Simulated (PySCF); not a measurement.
Gas-phase reaction: CdCl2 + I2 ⇌ CdI2 + Cl2

Energies from PySCF, thermal terms from the rigid-rotor harmonic-oscillator model, ideal gas at 1 bar. † marks an energy on the PBE0/def2-TZVP geometry and frequencies; other levels use their own. MP2 and CCSD(T) freeze the core. All species are closed-shell singlets. B3LYP is the form with VWN-RPA correlation. Cd, I: scalar-relativistic def2 core potential, no spin-orbit coupling. MP2 isn't extrapolated to the basis-set limit. CCSD(T) isn't extrapolated to the basis-set limit.

| level | ΔH°(298 K), kJ |
|---|---|
| B3LYP/def2-TZVP† | 89 |
| BLYP/def2-TZVP† | 89 |
| CCSD(T)/def2-SVP† | [?] |
| CCSD(T)/def2-TZVPP† | [?] |
| M06-2X/def2-TZVP† | [?] |
| MP2/def2-SVP† | [?] |
| PBE/def2-SVP | 96 |
| PBE/def2-TZVP† | 83 |
| PBE0/def2-QZVP† | 90 |
| PBE0/def2-TZVP | 84 |
| r2SCAN/def2-TZVP† | 91 |

**Question.** What belongs in the gaps?

**Answer.** 
- CCSD(T)/def2-SVP†, ΔH°(298 K), kJ: 86
- CCSD(T)/def2-TZVPP†, ΔH°(298 K), kJ: 89
- M06-2X/def2-TZVP†, ΔH°(298 K), kJ: 79
- MP2/def2-SVP†, ΔH°(298 K), kJ: 88
